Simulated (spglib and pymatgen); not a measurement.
# Ba2YFe3O8: a form to analyse

Here is the system:

```
Ba2YFe3O8
1.0
    3.96854     0.00000     0.00000
    0.00000     3.96854     0.00000
    0.00000     0.00000    12.09297
Ba Y Fe O
2 1 3 8
Direct
  0.50000   0.50000   0.16240
  0.50000   0.50000   0.83760
  0.50000   0.50000   0.50000
  0.00000   0.00000   0.33951
  0.00000   0.00000   0.66049
  0.00000   0.00000   0.00000
  0.00000   0.50000   0.38372
  0.00000   0.50000   0.61628
  0.50000   0.00000   0.38372
  0.50000   0.00000   0.61628
  0.50000   0.00000   0.00000
  0.00000   0.00000   0.18464
  0.00000   0.00000   0.81536
  0.00000   0.50000   0.00000
```

### Question
What is the symmetry of this crystal? Give space group, standard cell and sites.

### Answer
Tetragonal, point group 4/mmm, Pearson symbol tP14; the primitive cell holds 14 atoms. Sites, in one of the equivalent choices of origin:

Space group P4/mmm (No. 123); a = b = 3.9685 Å, c = 12.0930 Å, α = β = γ = 90.00°

| atom | site | symmetry | x | y | z |
|---|---|---|---|---|---|
| Ba | 2h | 4mm | 0.5000 | 0.5000 | 0.1624 |
| Y | 1d | 4/mmm | 0.5000 | 0.5000 | 0.5000 |
| Fe | 2g | 4mm | 0.0000 | 0.0000 | 0.3395 |
| Fe | 1a | 4/mmm | 0.0000 | 0.0000 | 0.0000 |
| O | 4i | 2mm. | 0.0000 | 0.5000 | 0.3837 |
| O | 2f | mmm. | 0.0000 | 0.5000 | 0.0000 |
| O | 2g | 4mm | 0.0000 | 0.0000 | 0.1846 |

The structure is the DFT-relaxed one (GGA, GGA+U or r2SCAN) of Materials Project entry mp-558860. By spglib and pymatgen, symprec 0.01 Å.
